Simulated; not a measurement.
Spin states of [silole]+, started from a rough parent molecule geometry. Each multiplicity (2, 4) was relaxed separately from this start (or a copy with other small noise):

```xyz
11

C     -1.0154     0.7993    -0.3603
C      0.1697     1.2646    -0.2683
Si     1.4143    -0.1159     0.2488
C     -0.0701    -1.3182     0.2855
C     -1.1693    -0.6274    -0.0412
H     -1.8937     1.3859    -0.6552
H      0.4063     2.3743    -0.4478
H      2.0033     0.1405     1.5612
H      2.4047    -0.4385    -0.7207
H     -0.0674    -2.3464     0.5254
H     -2.1823    -1.1183    -0.1275
```

Charge 1. Energies are electronic, without zero-point terms. Only these multiplicities were tried. The multiplicity alone is fixed; the spatial state is the one that the search reached.

Q: What spin state does r2SCAN/def2-TZVP (unrestricted) prefer here?

A: Doublet < quartet. The doublet lies lowest; the quartet follows 71.9 kcal/mol above it.

```
state    ΔE (kcal/mol)  <S²>  point group     bonding  Hessian
-------  -------------  ----  -----------  ----------  -------
doublet            0.0  0.77          C2v  same bonds  minimum
quartet           71.9  3.77           Cs  same bonds  minimum
```

- doublet: Bonds (Å): C1–C2 1.396, C1–C5 1.418, C1–H6 1.086, C2–Si3 1.889, C2–H7 1.085, Si3–C4 1.889, Si3–H8 1.477, Si3–H9 1.477 (the first ones only); angles (°): C2–C1–C5 116.1, C2–C1–H6 122.9, C5–C1–H6 121.0, C1–C2–Si3 109.5, C1–C2–H7 120.4, Si3–C2–H7 130.1, C2–Si3–C4 88.9, C2–Si3–H8 112.7 (the first ones only).
- quartet: Bonds (Å): C1–C2 1.433, C1–C5 1.434, C1–H6 1.091, C2–Si3 1.894, C2–H7 1.085, Si3–C4 1.894, Si3–H8 1.477, Si3–H9 1.499 (the first ones only); angles (°): C2–C1–C5 115.8, C2–C1–H6 121.2, C5–C1–H6 119.2, C1–C2–Si3 104.3, C1–C2–H7 125.3, Si3–C2–H7 128.8, C2–Si3–C4 90.1, C2–Si3–H8 118.2 (the first ones only).
